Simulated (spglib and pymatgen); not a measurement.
## AgRh(SO4)2 in C2/m

Space group C2/m (No. 12); a = 8.082 Å, b = 5.198 Å, c = 7.514 Å, α = γ = 90.00°, β = 93.51°

| atom | site | symmetry | x | y | z |
|---|---|---|---|---|---|
| Ag | 2c | 2/m | 0.5000 | 0.5000 | 0.5000 |
| Rh | 2a | 2/m | 0.0000 | 0.0000 | 0.0000 |
| S | 4i | m | 0.3663 | 0.0000 | 0.2115 |
| O | 4i | m | 0.2923 | 0.0000 | 0.3827 |
| O | 8j | 1 | 0.4776 | 0.2368 | 0.2038 |
| O | 4i | m | 0.2521 | 0.0000 | 0.0482 |

Q: Do the factor-group analysis of the Γ-point phonons.

A: Point group 2/m, 12 atoms in the primitive cell, 36 modes. Γ = 9Ag + 6Bg + 8Au + 13Bu. Acoustic: Au + 2Bu. IR active: 7Au + 11Bu. Raman active: 9Ag + 6Bg. Silent: none. (Labels as in phonopy's character tables, standard setting.)

Q: State what symmetry allows for the dielectric, piezoelectric and elastic tensors.

A: Point group: 2/m
Centre of inversion: yes
Chiral (Sohncke) group: no
Spontaneous polarisation: forbidden
Dielectric tensor: 4 independent; non-zero ε11, ε22, ε33, ε13
Piezoelectric tensor: all zero
Elastic tensor: 13 independent; non-zero C11, C12, C13, C15, C22, C23, C25, C33, C35, C44, C46, C55, C66

(Cartesian frame: b along y, a along x; Voigt indices.)

The structure is the DFT-relaxed one (GGA, GGA+U or r2SCAN) of Materials Project entry mp-1214944. Analysis: spglib and pymatgen, 0.01 Å.
